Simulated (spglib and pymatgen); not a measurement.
Total pair distribution g(r) of the ideal crystal, all pairs weighted alike, broadened by a Gaussian of σ = 0.08 Å:

```
r (Å)  g(r)
-----  ----
2.1    0.00
2.2    0.02
2.3    0.29
2.4    1.26
2.5    3.26
2.6    3.91
2.7    3.93
2.8    2.82
2.9    1.51
3.0    0.67
3.1    0.09
3.2    0.05
3.3    0.23
3.4    0.38
3.5    0.96
3.6    1.67
3.7    1.46
3.8    1.01
3.9    0.84
4.0    0.84
4.1    0.73
4.2    0.63
4.3    1.22
4.4    1.53
4.5    1.21
4.6    0.82
4.7    0.56
4.8    1.04
4.9    1.45
5.0    0.56
5.1    0.18
5.2    0.63
5.3    1.19
5.4    1.31
5.5    1.07
5.6    1.30
5.7    1.99
5.8    1.55
5.9    0.97
6.0    0.83
```

To which candidate does the pair distribution belong?
(A) NiTeO4, P2₁/c (No. 14), a = 5.5113 Å, b = 4.6501 Å, c = 5.5576 Å, α = γ = 90.00°, β = 113.30°
(B) Ta(NiTe)2, Pnma (No. 62), a = 6.4713 Å, b = 3.5765 Å, c = 18.0238 Å, α = β = γ = 90.00°
(C) TaTe4Rh, Pmn2₁ (No. 31), a = 3.7824 Å, b = 12.7907 Å, c = 13.5698 Å, α = β = γ = 90.00°
(D) Er5(NiTe)2, Cmcm (No. 63), a = 3.9618 Å, b = 14.8846 Å, c = 14.8570 Å, α = β = γ = 90.00°

B, Ta(NiTe)2, Pnma (No. 62), a = 6.4713 Å, b = 3.5765 Å, c = 18.0238 Å, α = β = γ = 90.00°

Other candidates: NiTeO4, DFT-relaxed, Materials Project mp-1220014; TaTe4Rh, DFT-relaxed, Materials Project mp-1190788; Er5(NiTe)2, DFT-relaxed, Materials Project mp-567994.

Structure: Materials Project mp-28667, relaxed with DFT. (spglib and pymatgen; tolerance 0.01 Å.)
